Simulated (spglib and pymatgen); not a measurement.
Simulated powder pattern, Cu Kα1, λ = 1.54056 Å (kinematic, ideal powder, no thermal factors, no anomalous dispersion; the 14 strongest lines at most, above 1 %, up to 2θ = 90°):

```csv
2θ (°),I/Imax (%)
23.80,43
26.92,71
28.84,73
30.01,100
35.68,34
36.54,42
37.12,38
54.26,24
54.58,27
54.76,29
55.15,24
55.92,30
56.98,32
65.27,26
```

Question: To which candidate does the pattern belong?
A. VO2, I4/mmm (No. 139), a = b = 8.4267 Å, c = 3.7750 Å, α = β = γ = 90.00°
B. V7O13, P-1 (No. 2), a = 5.4442 Å, b = 7.0079 Å, c = 11.1417 Å, α = 84.08°, β = 89.02°, γ = 70.84°
C. VIr, Cmmm (No. 65), a = 7.1595 Å, b = 7.7452 Å, c = 3.9601 Å, α = β = γ = 90.00°
D. V6O11, P-1 (No. 2), a = 5.4585 Å, b = 7.0039 Å, c = 9.5944 Å, α = 89.96°, β = 79.54°, γ = 70.87°

Answer: B, V7O13, P-1 (No. 2), a = 5.4442 Å, b = 7.0079 Å, c = 11.1417 Å, α = 84.08°, β = 89.02°, γ = 70.84°

Other candidates: VO2, DFT-relaxed, Materials Project mp-20593; V6O11, DFT-relaxed, Materials Project mp-30518; VIr, DFT-relaxed, Materials Project mp-1079131.

Coordinates from mp-27151 of the Materials Project (computed, not measured). Analysis: spglib and pymatgen, 0.01 Å.
